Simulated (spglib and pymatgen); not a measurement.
Space group Cmcm (No. 63); a = 4.450 Å, b = 18.665 Å, c = 6.881 Å, α = β = γ = 90.00°

```tsv
atom	site	symmetry	x	y	z
Li	8f	m..	0.0000	0.3090	0.0624
Ce	4c	m2m	0.0000	0.1565	0.2500
Ce	4c	m2m	0.0000	0.0504	0.7500
Ge	4c	m2m	0.0000	0.2204	0.7500
Ge	8f	m..	0.0000	0.5631	0.0648
```

Question: Decompose the zone-centre vibrations into irreducible representations and say which are IR or Raman active.

Answer: Point group mmm, 14 atoms in the primitive cell, 42 modes. Γ = 7Ag + 5B1g + 2B2g + 7B3g + 2Au + 7B1u + 7B2u + 5B3u. Acoustic: B1u + B2u + B3u. IR active: 6B1u + 6B2u + 4B3u. Raman active: 7Ag + 5B1g + 2B2g + 7B3g. Silent: 2Au. (Labels as in phonopy's character tables, standard setting.)

The structure is the DFT-relaxed one (GGA, GGA+U or r2SCAN) of Materials Project entry mp-3770. By spglib and pymatgen, symprec 0.01 Å.
